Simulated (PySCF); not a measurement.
FH2Sb. Atoms are numbered in the order given.

```xyz
4

Sb     0.2731     0.0491     0.0000
H      0.4433    -1.1491     1.2165
H      0.4433    -1.1491    -1.2165
F     -1.6459    -0.0227     0.0000
```
Charge 0, spin multiplicity 1.

The structure is a stationary point at PBE0-D3(BJ)/def2-TZVP. The def2 effective core potentials stand for the cores of Sb; spin–orbit coupling is left out.

The numbers are results of TDA-M06-2X/def2-TZVPD (PySCF), not measurements.

Vertical excitations. The molecule is in vacuum. State labels are in the subgroup Cs.

**Question.** List the lowest excited states. (The exact figures need the calculation; the answer reports its results.)

**Answer.** 
```
state  symmetry  energy (eV)  λ (nm)      f                                              main pairs
-----  --------  -----------  ------  -----  ------------------------------------------------------
S1           A'         4.98     249  0.042                                          HOMO→LUMO 96 %
S2           A"         6.46     192  0.024                      HOMO−1→LUMO 76 %, HOMO→LUMO+1 21 %
S3           A'         6.83     182  0.165                                        HOMO→LUMO+2 94 %
S4           A"         6.86     181  0.196                      HOMO→LUMO+1 70 %, HOMO−1→LUMO 20 %
S5           A'         8.30     149  0.001  HOMO−1→LUMO+1 42 %, HOMO→LUMO+4 33 %, HOMO→LUMO+3 21 %
S6           A'         8.43     147  0.074  HOMO→LUMO+3 51 %, HOMO−1→LUMO+1 22 %, HOMO−2→LUMO 11 %
S7           A"         8.55     145  0.274                    HOMO−1→LUMO+2 77 %, HOMO→LUMO+5 17 %
S8           A"         8.83     140  0.052                    HOMO→LUMO+5 70 %, HOMO−1→LUMO+2 16 %
S9           A'         8.87     140  0.043    HOMO−2→LUMO 55 %, HOMO→LUMO+3 17 %, HOMO−4→LUMO 12 %
S10          A"         9.05     137  0.059                                        HOMO−3→LUMO 88 %
T1           A'         3.88     320      0                                          HOMO→LUMO 93 %
T2           A"         5.06     245      0                                        HOMO→LUMO+1 91 %
T3           A"         6.07     204      0                                        HOMO−1→LUMO 94 %
T4           A'         6.45     192      0                    HOMO→LUMO+2 54 %, HOMO−1→LUMO+1 28 %
```
Triplets are in the Tamm–Dancoff approximation.
